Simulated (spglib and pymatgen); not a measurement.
Simulated powder pattern, Co Kα, λ = 1.79026 Å (kinematic, ideal powder, no thermal factors, no anomalous dispersion; the 14 strongest lines at most, above 1 %, up to 2θ = 90°):

```tsv
2θ (°)	I/Imax (%)
19.07	8.8
23.15	28
27.77	100
36.23	36
38.65	12
38.70	17
39.19	30
42.88	9.5
52.56	14
56.25	12
57.35	34
59.12	15
60.12	9.2
68.43	10
```

Question: To which candidate does the pattern belong?
A. SrH2I2O7, C2/c (No. 15), a = 13.1406 Å, b = 7.8888 Å, c = 8.9906 Å, α = γ = 90.00°, β = 131.00°
B. NaCu(IO3)3, P-1 (No. 2), a = 7.4074 Å, b = 7.8977 Å, c = 8.3138 Å, α = 70.36°, β = 73.09°, γ = 80.83°
C. CuHIO4, Pnma (No. 62), a = 10.8068 Å, b = 6.8043 Å, c = 4.8977 Å, α = β = γ = 90.00°
D. BaH4(IO)2, C2/c (No. 15), a = 11.1109 Å, b = 7.6599 Å, c = 8.8009 Å, α = γ = 90.00°, β = 110.96°

Answer: C, CuHIO4, Pnma (No. 62), a = 10.8068 Å, b = 6.8043 Å, c = 4.8977 Å, α = β = γ = 90.00°

Other candidates: BaH4(IO)2, DFT-relaxed, Materials Project mp-24090; SrH2I2O7, DFT-relaxed, Materials Project mp-23957; NaCu(IO3)3, DFT-relaxed, Materials Project mp-554430.

Coordinates from mp-697072 of the Materials Project (computed, not measured). By spglib and pymatgen, symprec 0.01 Å.
